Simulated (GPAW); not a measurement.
# Work function of 2H-HfBr2 monolayer at several levels, part 3 of 3

Aim: the work function of both faces of 2H-HfBr2 monolayer, and its spread over functionals and bases. Where a layer proves gapped, the work function hangs on where the smearing puts the Fermi level, and the band edges take its place.

GPAW 26.7.0; GPAW, PAW setups; layer in a repeated cell with vacuum, relaxation of atoms and in-plane cell (the session's first sound run).

So far, upper work function (eV): step 3 (the slab's potential, PBE, GPAW) 3.02; step 5 (self-consistent run: xc = "LDA") 3.29; step 6 (self-consistent run: xc = "vdW-DF2", GPAW, PAW setups, GPAW) 3.47; step 7 (self-consistent run: xc = "revPBE") 2.91; step 8 (OptPBE vdW: xc = "optPBE-vdW", GPAW, PAW setups, GPAW) 3.30.

## 9. Real-space grid: mode = "fd" (continued)

Level of this step: GPAW, PAW setups; slab in vacuum (GPAW).

Table of electrostatic potential energy of an electron (without an applied field's), less the Fermi level, planar mean by z:

```
z (Å)  electrostatic potential energy of an electron (without an applied field's), less the Fermi level, planar mean (eV)
    0                                                                                                                3.02
    1                                                                                                                3.03
    2                                                                                                                3.03
    3                                                                                                                3.03
    4                                                                                                                3.02
    5                                                                                                                2.93
    6                                                                                                               0.867
    7                                                                                                               -17.1
    8                                                                                                               -5.50
    9                                                                                                               -18.5
   10                                                                                                               -5.44
   11                                                                                                               -12.0
   12                                                                                                                2.18
   13                                                                                                                2.98
   14                                                                                                                3.01
   15                                                                                                                3.02
   16                                                                                                                3.02
   17                                                                                                                3.02
```

The highest filled level lies 0.398 eV under the Fermi level, so the ionisation energy from the upper face is 3.017 + 0.398 = 3.415 eV, against 3.414 eV in the base run.

## 10. Atomic orbitals: mode = "lcao"

Atom-centred orbitals end a few angstrom from the surface, which tests how much the density's tail matters.

File run.py:

```python
import json
import numpy as np
from ase import Atoms
from gpaw import GPAW

slab = Atoms(
    ['Br', 'Hf', 'Br'],
    positions=[
        [0.00000, 2.02042, 7.00000],
        [0.00000, -0.00000, 8.84927],
        [0.00000, 2.02042, 10.69855]],
    cell=[[3.49948, -0.0, 0.0], [-1.74974, 3.03063, 0.0], [0.0, 0.0, 17.6985]],
    pbc=[True, True, False])

slab.calc = GPAW(mode='lcao', basis='dzp', h=0.18, xc='PBE', kpts={'size': (9, 9, 1), 'gamma': True},
                 occupations={'name': 'fermi-dirac', 'width': 0.05}, nbands='120%',
                 convergence={'density': 1e-05}, maxiter=200,
                 poissonsolver={'dipolelayer': 'xy'},
                 symmetry={'tolerance': 1e-3}, txt='slab.txt')
result = {}
energy = slab.get_potential_energy()
fermi = slab.calc.get_fermi_level()
v = slab.calc.get_electrostatic_potential().mean((0, 1)) - fermi
n = slab.calc.get_pseudo_density().mean((0, 1))
L = slab.cell[2, 2]
z = np.arange(len(v)) * L / len(v)
low, high = slab.positions[:, 2].min(), slab.positions[:, 2].max()
below, above = np.interp([low - 4.8, high + 4.8], z, v)
slopes = [np.interp(x, z, np.gradient(v, z)) for x in (low - 4.8, high + 4.8)]
eps = np.array([[slab.calc.get_eigenvalues(k, s) for k in range(len(slab.calc.get_ibz_k_points()))]
                for s in range(slab.calc.get_number_of_spins())]) - fermi
top, bottom = eps[eps < 0].max(), eps[eps > 0].min()
dipole = slab.get_dipole_moment()[2]
print(f'energy {energy:.4f} eV, Fermi level {fermi:.4f} eV, dipole {dipole:.5f} e A')
print(f'potential 4.8 A off the faces, from the Fermi level: lower {below:.4f} eV, upper {above:.4f} eV')
print(f'slope of the potential there: lower {slopes[0]:.5f}, upper {slopes[1]:.5f} eV/A')
print(f'nearest levels on the mesh: {top:.4f} and {bottom:.4f} eV')
print('magnetic moment', round(slab.get_magnetic_moment(), 3))
result.update(energy=energy, fermi=fermi, dipole=dipole, below=below, above=above, slopes=slopes, edges=[top, bottom],
              z=z.tolist(), v=v.tolist(), n=n.tolist(), positions=slab.positions.tolist(),
              forces=slab.get_forces(apply_constraint=False).tolist(), moments=slab.get_magnetic_moments().tolist())
json.dump(result, open('result.json', 'w'))
```

Started as:

```console
$ OMP_NUM_THREADS=1 OPENBLAS_NUM_THREADS=1 python run.py
```

The log of the run:

```text
energy -13.4738 eV, Fermi level -2.8582 eV, dipole 0.00055 e A
potential 4.8 A off the faces, from the Fermi level: lower 2.8628 eV, upper 2.8536 eV
slope of the potential there: lower -0.00000, upper -0.00000 eV/A
nearest levels on the mesh: -0.4141 and 0.4736 eV
magnetic moment 0.0
```

Run time: 30 s. Hardware: 1 thread of AMD EPYC 9R45 (Zen 5), shared host; peak memory 0.25 GiB.

Numbers from this step:

| Item | Value |
| --- | --- |
| levels nearest the Fermi level on the mesh | -0.4141, 0.4736 eV from the Fermi level |
| upper work function | 2.854 eV |
| lower work function | 2.863 eV |
| upper ionisation energy | 3.268 eV |

The highest filled level lies 0.414 eV under the Fermi level, so the ionisation energy from the upper face is 2.854 + 0.414 = 3.268 eV, against 3.414 eV in the base run.

## 11. All levels side by side

Times are for 1 thread of AMD EPYC 9R45 (Zen 5), shared host. The runs compared:

```csv
no.,run,upper ionisation energy (eV),time,memory (GiB)
1,pw,3.414,8.3 s,0.18
2,RPBE,3.323,8.7 s,0.19
3,LDA,3.663,7.6 s,0.18
4,vdW DF2,3.862,13 s,0.33
5,revPBE,3.314,8.4 s,0.18
6,optPBE vdW,3.692,13 s,0.33
7,fd,3.415,23 s,0.35
8,lcao,3.268,30 s,0.25
```

## 12. Side by side

Results and costs are gathered.

This step: comparison of work functions, dipole and cost (GPAW 26.7.0).

Ladder, by row:

| step | code | work function, upper (eV) | work function, lower (eV) | dipole (e Å) | wall time (s) | peak memory (GiB) | threads |
| --- | --- | --- | --- | --- | --- | --- | --- |
| pw | GPAW | 3.015 | 3.025 | 4.47e-4 | 8.29 | 0.18 | 1 |
| RPBE | GPAW | 2.918 | 2.927 | 4.47e-4 | 8.68 | 0.19 | 1 |
| LDA | GPAW | 3.29 | 3.3 | 4.46e-4 | 7.62 | 0.18 | 1 |
| vdW-DF2 | GPAW | 3.471 | 3.48 | 4.48e-4 | 12.66 | 0.33 | 1 |
| revPBE | GPAW | 2.907 | 2.916 | 4.47e-4 | 8.4 | 0.18 | 1 |
| optPBE-vdW | GPAW | 3.299 | 3.309 | 4.47e-4 | 13.39 | 0.33 | 1 |
| fd | GPAW | 3.017 | 3.026 | 5.47e-4 | 23.1 | 0.35 | 1 |
| lcao | GPAW | 2.854 | 2.863 | 5.47e-4 | 30.32 | 0.25 | 1 |

## 13. Results

```
work function, upper and lower face (Fermi level placed in the gap by the smearing) : 3.015 and 3.025 eV
ionisation energy from the upper face (highest filled level on the mesh)            : 3.41 eV
electron affinity from the upper face (lowest empty Kohn-Sham level on the mesh)    : 2.56 eV
dipole along the normal                                                             : 4.5e-4 e Å
```

**Reading.** With plane waves and PBE the ionisation energy from the upper face is 3.41 eV and the Kohn-Sham electron affinity 2.56 eV. The levels nearest the Fermi level on the mesh lie 0.857 eV apart, so the slab is gapped there: the smearing puts the Fermi level inside the gap, and from either face the ionisation energy is the work function plus 0.40 eV. Both are Kohn-Sham levels on the mesh, and semilocal gaps are too small, so the affinity tends to come out too large and the ionisation energy too small. Work functions of a gapped slab move with the place of the Fermi level in the gap; over the runs without a planted fault the highest filled level on the mesh lies 3.27 (lcao) to 3.86 eV (vdW-DF2) under the upper vacuum level. The starting lattice was a guess from atomic radii; the relaxation moved it by -8 %. With elements this heavy, spin-orbit coupling can move band edges by tenths of an eV. The small printed dipole stands for a step of -7.6 meV from the lower to the upper face, and the probes find -9.3 meV; values this small are near the numerical noise of both. The layer's cell and atoms come from the relaxation; spin-orbit coupling and temperature are left out.

[Logs are printed without paths, hosts, clocks, repeated set-up lines and the standing remarks that a program may print on its own settings, such as how far it seeks lower states.]

[Hosts, paths, dates, database ids (printed as entryN), source tags and the programs' standing remarks are cut or masked in the printed files.]
